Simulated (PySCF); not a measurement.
Gas-phase reaction: 2 CH3F + CH3 + CH = 2 C2H5F

Energies from PySCF (xtb for GFN2), thermal terms from the rigid-rotor harmonic-oscillator model, ideal gas at 1 bar. † marks an energy on the PBE0/def2-TZVP geometry and frequencies; other levels use their own. 6-31G* has spherical d functions here. Open shells (unrestricted): CH3 (multiplicity 2), CH (multiplicity 2, electronic degeneracy 4); the rest are closed-shell singlets. GFN2 has no spin-polarisation term. Spin-orbit splitting is ignored; it lowers the true energy and changes the entropy of CH. B3LYP is the form with VWN-RPA correlation. The harmonic model lacks anharmonicity and excited electronic states, which grow with temperature; levels with a mode under 35 cm⁻¹ are left out. Internal rotation in C2H5F is treated as a harmonic vibration of one conformer, which makes the entropy rough. Warning, spin contamination: CH (B3LYP/def2-TZVP†, PBE/def2-SVP, PBE/def2-TZVP†, PBE0/def2-QZVP†).

ΔH° and ΔS° at 298 K: B3LYP/6-31G* -820 kJ, -297 J/K; B3LYP/def2-TZVP† -787 kJ, -295 J/K; GFN2-xTB -982 kJ, -292 J/K; PBE/def2-SVP -878 kJ, -296 J/K; PBE/def2-TZVP† -843 kJ, -295 J/K; PBE0/def2-QZVP† -832 kJ, -295 J/K.

Question: With the heat capacities included, give log10 K (1 bar) at 500, 600, 800, 1000, 1600 K from B3LYP/6-31G*, B3LYP/def2-TZVP†, GFN2-xTB, PBE/def2-SVP, PBE/def2-TZVP†, PBE0/def2-QZVP†.

Answer: 
```csv
T (K),B3LYP/6-31G*,B3LYP/def2-TZVP†,GFN2-xTB,PBE/def2-SVP,PBE/def2-TZVP†,PBE0/def2-QZVP†
500,70.0,66.7,87.2,76.1,72.5,71.3
600,55.7,52.9,70.0,60.8,57.8,56.8
800,37.8,35.7,48.6,41.6,39.4,38.6
1000,27.0,25.4,35.7,30.1,28.3,27.7
1600,11.1,10.1,16.6,13.1,11.9,11.6
```
